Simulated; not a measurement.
# BaZrS3 in Pm-3m

Space group Pm-3m (No. 221); a = 5.040 Å, b = 5.040 Å, c = 5.040 Å, α = 90.00°, β = 90.00°, γ = 90.00°

```json
[
 {"atom": "Ba", "site": "1a", "symmetry": "m-3m", "x": "0.0000", "y": "0.0000", "z": "0.0000"},
 {"atom": "Zr", "site": "1b", "symmetry": "m-3m", "x": "0.5000", "y": "0.5000", "z": "0.5000"},
 {"atom": "S", "site": "3c", "symmetry": "4/mm.m", "x": "0.0000", "y": "0.5000", "z": "0.5000"}
]
```

In a 2×2×2 supercell of the conventional cell, repeated periodically, the Ba atom at (0.0000, 0.0000, 0.0000) of the first cell is replaced by Sc; no atom relaxes.

Problem. Which space group has the crystal after this change?

Solution. Cubic, point group m-3m (order 48, from 48), Pearson symbol cP40. Geometry alone; nothing is said of energy. Sites in one of the equivalent settings:

Space group Pm-3m (No. 221); a = 10.081 Å, b = 10.081 Å, c = 10.081 Å, α = 90.00°, β = 90.00°, γ = 90.00°

```tsv
atom	site	symmetry	x	y	z
Sc	1a	m-3m	0.0000	0.0000	0.0000
Ba	3d	4/mm.m	0.0000	0.0000	0.5000
Ba	3c	4/mm.m	0.0000	0.5000	0.5000
Ba	1b	m-3m	0.5000	0.5000	0.5000
Zr	8g	.3m	0.2500	0.2500	0.2500
S	12i	m.m2	0.0000	0.2500	0.2500
S	12j	m.m2	0.2500	0.2500	0.5000
```

The structure was relaxed: PBE, not spin-polarised, no dispersion term. These elements were put into this structure type; it need not be a real phase. (spglib and pymatgen; tolerance 0.01 Å.)
